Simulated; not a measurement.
Some atoms of an NVE trajectory of composition TiAl, cell Ti24Al24, held well above this temperature first [in the run: it was liquid; mean temperature 2159 K (target 2160 K); density 3.11 g/cm³, volume +17 % from the start cell's; mean pressure -1.9 GPa against a target of 0]; time step 2.0 fs, velocity Verlet. Calculation: PBE (plane waves, PAW). On the run's last frame a denser k-mesh moved the forces by 0.035 eV/Å rms, the static pressure by 0.02 GPa and the free energy by 1 meV/atom, which is about how far such values are converged.

| atom | mass (u) | x y z (Å) | v (Å/fs) | F (eV/Å) |
|---|---|---|---|---|
| Ti6 | 47.867 | 8.05852 5.87785 6.72773 | 0.004613 -0.001706 0.003457 | -0.5201 -0.1661 -0.4358 |
| Ti11 | 47.867 | 5.91502 4.38143 3.13667 | -0.003298 0.001381 -0.002866 | 1.0004 1.1006 -0.4168 |
| Ti17 | 47.867 | 2.02350 7.97822 -0.71690 | -0.009193 0.011494 0.002806 | -1.5070 0.5379 0.5768 |
| Ti19 | 47.867 | 6.25775 7.55313 3.00974 | 0.005639 0.002592 -0.001554 | 0.0367 -1.7569 0.5289 |
| Ti20 | 47.867 | 2.75096 3.01825 12.13275 | -0.006016 -0.001717 -0.010082 | 0.3318 -0.2738 -0.5401 |
| Ti21 | 47.867 | 4.01362 1.93362 6.31880 | 0.004734 0.008380 0.012603 | 0.2209 0.3125 -0.7699 |
| Al42 | 26.982 | 8.56952 -5.07967 4.08489 | -0.009149 0.005076 -0.000843 | 0.2053 0.0163 -0.1214 |
| Al44 | 26.982 | 5.89132 -2.90655 -0.95256 | 0.010136 0.013045 -0.000112 | 0.9478 -2.1139 -1.3835 |

Q: Give their positions one step later.

A: x' = x + vΔt + FΔt²/(2m), with 1 eV/(Å·u) = 0.0096485 Å/fs².
```csv
atom,x' y' z' (Å)
Ti6,8.06754 5.87437 6.73447
Ti11,5.90883 4.38463 3.13077
Ti17,2.00451 8.00142 -0.71106
Ti19,6.26904 7.55761 3.00684
Ti20,2.73906 3.01470 12.11237
Ti21,4.02318 1.95050 6.34370
Al42,8.55136 -5.06951 4.08312
Al44,5.91227 -2.88198 -0.95377
```
